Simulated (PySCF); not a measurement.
Gas-phase reaction: 2 SnH₂F₂ + 2 F ⇌ 2 SnHF₃ + H₂

Method: PySCF energies plus ideal-gas RRHO corrections (1 bar). † marks an energy on the PBE0/def2-TZVP geometry and frequencies. MP2 and CCSD(T) freeze the core. Open shells (unrestricted): F (multiplicity 2, electronic degeneracy 6); the rest are closed-shell singlets. Spin-orbit splitting is ignored; it lowers the true energy and changes the entropy of F. B3LYP is the form with VWN-RPA correlation. Sn: scalar-relativistic def2 core potential, no spin-orbit coupling. SnH₂F₂, SnHF₃: computed as isolated molecules; such fragments, hydroxides, amides, oligomers or adducts are transient or little studied in the gas. MP2 isn't extrapolated to the basis-set limit; its ΔH°(298 K) is -758.8 kJ in def2-SVP and -809.9 kJ in def2-TZVPP. CCSD(T) isn't extrapolated to the basis-set limit; its ΔH°(298 K) is -693.1 kJ in def2-SVP and -746.7 kJ in def2-TZVPP. The harmonic model lacks anharmonicity and excited electronic states, which grow with temperature; levels with a mode under 35 cm⁻¹ are left out.

ΔH° and ΔS° at 298 K: B3LYP/def2-TZVP† -753 kJ, -150 J/K; BLYP/def2-TZVP† -786 kJ, -150 J/K; CCSD(T)/def2-SVP† -693 kJ, -150 J/K; HF/def2-TZVP† -498 kJ, -150 J/K; MP2/def2-SVP† -759 kJ, -150 J/K; MP2/def2-TZVPP† -810 kJ, -150 J/K.

Question: With the heat capacities included, give log10 K (1 bar) at 500, 600, 1400, 1600, 1800 K from B3LYP/def2-TZVP†, BLYP/def2-TZVP†, CCSD(T)/def2-SVP†, HF/def2-TZVP†, MP2/def2-SVP†, MP2/def2-TZVPP†.

Answer: 
```tsv
T (K)	B3LYP/def2-TZVP†	BLYP/def2-TZVP†	CCSD(T)/def2-SVP†	HF/def2-TZVP†	MP2/def2-SVP†	MP2/def2-TZVPP†
500	70.9	74.3	64.6	44.2	71.5	76.8
600	57.8	60.6	52.6	35.6	58.3	62.7
1400	20.4	21.6	18.2	10.9	20.6	22.5
1600	16.9	17.9	14.9	8.5	17.1	18.7
1800	14.1	15.1	12.4	6.7	14.3	15.8
```
